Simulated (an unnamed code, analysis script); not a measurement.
# CrCuO2: moments against volume, part 2 of 2

Aim: follow the moments and energy of CrCuO2 as the cell is scaled, from three starts.

unnamed code; LDA with U = 3.5 eV on Cr d and U = 6 eV on Cu d, PAW set soft_2 (files made for PBE).

So far, largest spin moment in the atom's sphere (μB): step 3 (factor 0.7, typed moments) 2.13.

In doubt: warnings of the run leave room for a lower electronic state (analysis script), so energies may not be the lowest and differences between runs may mislead.

**4. Factor 0.7, starting moments cut to 30 %**

Level of this step: unnamed-code DFT, collinear, cell scaled evenly; LDA+U, PAW default (unnamed code).

The density is converged from the given moments; the state reached depends on that start.

File input.yaml:

```yaml
crystal:
  lattice:
    - [1.32004688, 0.76212942, 5.06105281]
    - [-1.32004688, 0.76212942, 5.06105281]
    - [0.0, -1.52425884, 5.06105281]
  atoms:
    - { symbol: Cr, position: [0.5, 0.5, 0.5], spin: 0.9 }
    - { symbol: Cu, position: [0.0, 0.0, 0.0], spin: 0.3 }
    - { symbol: O, position: [0.10792, 0.10792, 0.10792] }
    - { symbol: O, position: [0.89208, 0.89208, 0.89208] }
magnetization:
  spin_polarized: true
kpoints:
  mp_grid: { grid: [7, 7, 7] }
hamiltonian:
  xc: lda
  hubbard:
    sites:
      - { species: Cr, l: d, u_eff: 3.5 }
      - { species: Cu, l: d, u_eff: 6.0 }
scf:
  occupations: { method: fermi_dirac, width: 0.02 }
  max_iter: 120
  convergence: { dr2_threshold: 1.0e-08 }
basis:
  ecutwfc: 420.0
output:
  stress: true
```

Started as:

```bash
> dft run input.yaml --threads 1 --pin off --max-ram 2560MiB --backend cpu --events-out ev --progress --plain --runs-dir out
```

Numbers of over 12 decimals in the logs are rounded to 6 here.

Log:

```text
[...]
Crystal: 4 atoms, lattice volume = 30.550 Å³
Basis set: ecut = 420 eV, 611 PW (Γ), FFT grids on a1−a3, a2−a3, a3
Bands: 28, of which v1, the nominal top of the filled ones, is band 23 counted from 1 (22 counted from 0)
Symmetry: 12 space group operations
[...]
k-points: 44 of 343
[...]
Free energy (F): -10983.233777 eV
[...]
Internal energy: -10983.233777 eV  (E = F + TS)
E sigma→0 (E₀):  -10983.233777 eV
Fermi energy:    19.116090 eV
[...]
--- Stress (GPa, compression-positive) ---
      116.093187       0.000000       0.000000
       -0.000000     116.093187       0.000000
        0.000000       0.000000     170.881543
  P = ⅓ Tr σ = 134.3560 GPa (1343.560 kbar)
Occupation matrices written to <dir>
[key lines of the parts left out:]
SCF converged after 18 iterations
Magnetization: 3.0000 μB (24.0000 up, 21.0000 down)
```

The job ended after 19 s (1 thread of Intel Xeon at 2.10GHz (Emerald Rapids), shared host; peak memory 0.42 GiB).

It ends ferromagnetic, with 2.13 μB on the largest site.

**5. Factor 0.86, typed moments**

The density is converged from the given moments; the state reached depends on that start.

input.yaml, the sections that differ from step 4:

```yaml
crystal:
  lattice:
    - [1.41380493, 0.81626066, 5.42052069]
    - [-1.41380493, 0.81626066, 5.42052069]
    - [0.0, -1.63252131, 5.42052069]
  atoms:
    - { symbol: Cr, position: [0.5, 0.5, 0.5], spin: 3.0 }
    - { symbol: Cu, position: [0.0, 0.0, 0.0], spin: 1.0 }
    - { symbol: O, position: [0.10792, 0.10792, 0.10792] }
    - { symbol: O, position: [0.89208, 0.89208, 0.89208] }
# magnetization, kpoints, hamiltonian, scf, basis, output: as in step 4
```

Log:

```text
[...]
Crystal: 4 atoms, lattice volume = 37.533 Å³
Basis set: ecut = 420 eV, 745 PW (Γ), FFT grids on a1−a3, a2−a3, a3
Bands: 30, of which v1, the nominal top of the filled ones, is band 23 counted from 1 (22 counted from 0)
Symmetry: 12 space group operations
[...]
k-points: 44 of 343
[...]
Free energy (F): -10986.498393 eV
[...]
Internal energy: -10986.498393 eV  (E = F + TS)
E sigma→0 (E₀):  -10986.498393 eV
Fermi energy:    14.573516 eV
[...]
--- Stress (GPa, compression-positive) ---
       27.258330       0.000000       0.000000
        0.000000      27.258330       0.000000
        0.000000       0.000000      40.485326
  P = ⅓ Tr σ = 31.6673 GPa (316.673 kbar)
Occupation matrices written to <dir>
[key lines of the parts left out:]
SCF converged after 16 iterations
Magnetization: 3.0000 μB (24.0000 up, 21.0000 down)
```

Run time: 21 s. Hardware: 1 thread; peak memory 0.45 GiB.

It ends ferromagnetic, with 2.33 μB on the largest site.

Between step 3 and this run (scale 0.86) the value for the largest spin moment in the atom's sphere moves from 2.13 μB to 2.33 μB (+9 %).

**6. Factor 1, typed moments**

Changes to input.yaml since step 5:

```diff
@@ -2,5 +2,5 @@
   lattice:
-    - [1.41380493, 0.81626066, 5.42052069]
-    - [-1.41380493, 0.81626066, 5.42052069]
-    - [0.0, -1.63252131, 5.42052069]
+    - [1.4867, 0.85834665, 5.7]
+    - [-1.4867, 0.85834665, 5.7]
+    - [0.0, -1.71669329, 5.7]
   atoms:
```

Log:

```text
[...]
Crystal: 4 atoms, lattice volume = 43.643 Å³
Basis set: ecut = 420 eV, 817 PW (Γ), FFT grids on a1−a3, a2−a3, a3
Bands: 30, of which v1, the nominal top of the filled ones, is band 23 counted from 1 (22 counted from 0)
Symmetry: 12 space group operations
[...]
k-points: 44 of 343
[...]
Free energy (F): -10986.906617 eV
[...]
Internal energy: -10986.906617 eV  (E = F + TS)
E sigma→0 (E₀):  -10986.906617 eV
Fermi energy:    11.391904 eV
[...]
--- Stress (GPa, compression-positive) ---
       -4.812125       0.000000       0.000000
        0.000000      -4.812125      -0.000000
        0.000000      -0.000000      -6.481789
  P = ⅓ Tr σ = -5.3687 GPa (-53.687 kbar)
Occupation matrices written to <dir>
[key lines of the parts left out:]
SCF converged after 18 iterations
Magnetization: 3.0000 μB (24.0000 up, 21.0000 down)
```

It took 23 s on 1 thread; peak memory 0.47 GiB.

It ends ferromagnetic, with 2.48 μB on the largest site.

Between step 3 and this run (scale 1) the value for the largest spin moment in the atom's sphere moves from 2.13 μB to 2.48 μB (+16 %).

**7. Factor 1.15, typed moments**

Changes to input.yaml since step 6:

```diff
@@ -2,5 +2,5 @@
   lattice:
-    - [1.4867, 0.85834665, 5.7]
-    - [-1.4867, 0.85834665, 5.7]
-    - [0.0, -1.71669329, 5.7]
+    - [1.55760006, 0.89928081, 5.97183045]
+    - [-1.55760006, 0.89928081, 5.97183045]
+    - [0.0, -1.79856163, 5.97183045]
   atoms:
```

Log:

```text
[...]
Crystal: 4 atoms, lattice volume = 50.189 Å³
Basis set: ecut = 420 eV, 979 PW (Γ), FFT grids on a1−a3, a2−a3, a3
Bands: 30, of which v1, the nominal top of the filled ones, is band 23 counted from 1 (22 counted from 0)
Symmetry: 12 space group operations
[...]
k-points: 44 of 343
[...]
Free energy (F): -10986.282568 eV
[...]
Internal energy: -10986.282568 eV  (E = F + TS)
E sigma→0 (E₀):  -10986.282568 eV
Fermi energy:    8.800151 eV
[...]
--- Stress (GPa, compression-positive) ---
      -19.784146       0.000000      -0.000000
        0.000000     -19.784146       0.000000
       -0.000000       0.000000     -28.441744
  P = ⅓ Tr σ = -22.6700 GPa (-226.700 kbar)
Occupation matrices written to <dir>
[key lines of the parts left out:]
SCF converged after 18 iterations
Magnetization: 3.0000 μB (24.0000 up, 21.0000 down)
```

The job ended after 22 s (1 thread; peak memory 0.48 GiB).

It ends ferromagnetic, with 2.63 μB on the largest site.

Between step 3 and this run (scale 1.15) the value for the largest spin moment in the atom's sphere moves from 2.13 μB to 2.63 μB (+23 %).

**8. Factor 1.25, no spin**

input.yaml, the sections that differ from step 7:

```yaml
crystal:
  lattice:
    - [1.60149903, 0.92462589, 6.14013887]
    - [-1.60149903, 0.92462589, 6.14013887]
    - [0.0, -1.84925179, 6.14013887]
  atoms:
    - { symbol: Cr, position: [0.5, 0.5, 0.5] }
    - { symbol: Cu, position: [0.0, 0.0, 0.0] }
    - { symbol: O, position: [0.10792, 0.10792, 0.10792] }
    - { symbol: O, position: [0.89208, 0.89208, 0.89208] }
# kpoints, hamiltonian, scf, basis, output: as in step 7
# magnetization: removed
```

Log:

```text
[...]
Crystal: 4 atoms, lattice volume = 54.553 Å³
Basis set: ecut = 420 eV, 1071 PW (Γ), FFT grids on a1−a3, a2−a3, a3
Bands: 27, of which v1, the nominal top of the filled ones, is band 23 counted from 1 (22 counted from 0)
Symmetry: 12 space group operations
[...]
k-points: 44 of 343
[...]
Free energy (F): -10982.213199 eV
[...]
Internal energy: -10982.194407 eV  (E = F + TS)
E sigma→0 (E₀):  -10982.203803 eV
Entropy (-TS):   -0.018793 eV (-4.698 meV/atom)
Fermi energy:    7.995461 eV
[...]
--- Stress (GPa, compression-positive) ---
      -30.074218       0.000000      -0.000000
        0.000000     -30.074218       0.000000
       -0.000000       0.000000     -34.066584
  P = ⅓ Tr σ = -31.4050 GPa (-314.050 kbar)
Occupation matrices written to <dir>
[key lines of the parts left out:]
SCF converged after 18 iterations
```

Elapsed: 13 s, on 1 thread; peak memory 0.43 GiB.

This is the reference without moments at this size.

The other 18 runs of this kind were made alike; their results stand in the table below.

**9. Side runs that gave no result**

| changed | outcome |
| --- | --- |
| scf.convergence.dr2_threshold | refused or stopped by the program |

**10. The curves**

| factor | E typed (meV/atom) | E small | E no spin | largest moment, typed (μB) | small | state, typed | state, small |
| --- | --- | --- | --- | --- | --- | --- | --- |
| 0.7 | 918.2 | 918.2 | 1375.5 | 2.13 | 2.13 | ferromagnetic | ferromagnetic |
| 0.78 | 373.2 | 373.2 | 935.6 | 2.24 | 2.24 | ferromagnetic | ferromagnetic |
| 0.86 | 102.1 | 102.1 | 737.4 | 2.33 | 2.33 | ferromagnetic | ferromagnetic |
| 0.93 | 7.5 | 7.5 | 683.5 | 2.41 | 2.41 | ferromagnetic | ferromagnetic |
| 1 | 0.0 | 0.0 | 708.0 | 2.48 | 2.48 | ferromagnetic | ferromagnetic |
| 1.07 | 50.9 | 50.9 | 836.2 | 2.55 | 2.55 | ferromagnetic | ferromagnetic |
| 1.15 | 156.0 | 156.0 | 971.2 | 2.63 | 2.63 | ferromagnetic | ferromagnetic |
| 1.25 | 330.1 | 330.1 | 1173.4 | 2.72 | 2.72 | ferromagnetic | ferromagnetic |

**11. What came out**

```json
{
 "lowest run": "factor 1, typed moments",
 "largest moment, typed start": "2.13 μB at 0.7 to 2.72 μB at 1.25",
 "gain by magnetism": "457.3 to 843.2 meV/atom"
}
```

In words: From a factor of 0.7 to 1.25 the largest moment goes from 2.1 to 2.72 μB. Site moments are taken in spheres that grow with the cell, while the cell's net moment stays at 3 μB. Both magnetic starts, which share one pattern of signs, end on one state at every size; other orders were not tried. Without spin the lowest energy lies at 0.93, under the magnetic state's 1: moments expand the cell. The cell's shape and the atoms were not relaxed. The 24 scaled-cell runs took 8.7 min of wall time, added up. Under a U each run can settle in its own orbital filling.

[Logs and program files are shortened in this print: banners, set-up blocks, solver, clock and traceback lines can be left out without a mark of their own.]

[Logs are printed without paths, hosts, clocks, repeated set-up lines and the standing remarks that a program may print on its own settings, such as how far it seeks lower states.]

[Hosts, paths, dates, database ids (printed as entryN), source tags and the programs' standing remarks are cut or masked in the printed files.]

[Where the input sets lower_state_search to off, the program did not look for lower states, so one may exist.]
